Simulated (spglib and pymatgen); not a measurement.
Simulated powder pattern, Cu Kα, λ = 1.54184 Å (kinematic, ideal powder, no thermal factors, no anomalous dispersion; the 14 strongest lines at most, above 1 %, up to 2θ = 90°):

```tsv
2θ (°)	I/Imax (%)
12.10	39
21.89	34
22.89	20
25.61	47
27.24	22
27.52	100
30.16	38
31.64	61
33.68	15
34.20	33
34.91	23
36.04	20
49.51	20
52.94	17
```

### Question
Which structure gives this pattern?
A. Yb2Cu(GeO3)4, P-1 (No. 2), a = 4.8748 Å, b = 7.3613 Å, c = 7.9978 Å, α = 66.33°, β = 86.95°, γ = 76.12°
B. YbCu(WO4)2, P2/c (No. 13), a = 5.0622 Å, b = 6.0346 Å, c = 10.8319 Å, α = γ = 90.00°, β = 114.49°
C. Sr2CuGe2O7, P-42₁m (No. 113), a = b = 8.3851 Å, c = 5.2806 Å, α = β = γ = 90.00°
D. NaYbGeO4, Pnma (No. 62), a = 11.5871 Å, b = 6.5403 Å, c = 5.4204 Å, α = β = γ = 90.00°

### Answer
A, Yb2Cu(GeO3)4, P-1 (No. 2), a = 4.8748 Å, b = 7.3613 Å, c = 7.9978 Å, α = 66.33°, β = 86.95°, γ = 76.12°

Other candidates: NaYbGeO4, DFT-relaxed, Materials Project mp-542295; Sr2CuGe2O7, DFT-relaxed, Materials Project mp-17265; YbCu(WO4)2, DFT-relaxed, Materials Project mp-16867.

Structure: Materials Project mp-9495, relaxed with DFT. Analysis: spglib and pymatgen, 0.01 Å.
